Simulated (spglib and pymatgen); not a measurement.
PrZnSn: a form to analyse

An unreduced description of a crystal follows.

```
PrZnSn
1.0
    2.27037     3.93240   -16.98521
    4.54074     0.00000     0.00000
    2.27037    -3.93240     0.00000
Pr Sn Zn
4 4 4
Direct
  0.59826   0.74676   0.34062
  0.09826   0.24676   0.84062
  0.84826   0.49676   0.59062
  0.34826   0.99676   0.09062
  0.21492   0.79676   0.62394
  0.71492   0.96343   0.79061
  0.48160   0.53008   0.89062
  0.98160   0.69675   0.05729
  0.44201   0.23634   0.51770
  0.25451   0.42384   0.33020
  0.75451   0.25717   0.16353
  0.94201   0.06967   0.35103
```

Q: Determine the space group and list the independent atoms.

A: Hexagonal, point group 6/mmm, Pearson symbol hP12; the primitive cell holds 12 atoms. Sites, in one of the equivalent choices of origin:

Space group P6₃/mmc (No. 194); a = 4.541 Å, b = 4.541 Å, c = 16.985 Å, α = 90.00°, β = 90.00°, γ = 120.00°

```tsv
atom	site	symmetry	x	y	z
Pr	2b	-6m2	0.0000	0.0000	0.2500
Pr	2a	-3m.	0.0000	0.0000	0.0000
Zn	4f	3m.	0.3333	0.6667	0.1562
Sn	4f	3m.	0.6667	0.3333	0.1167
```

The structure is the DFT-relaxed one (GGA, GGA+U or r2SCAN) of Materials Project entry mp-22293. (spglib and pymatgen; tolerance 0.01 Å.)
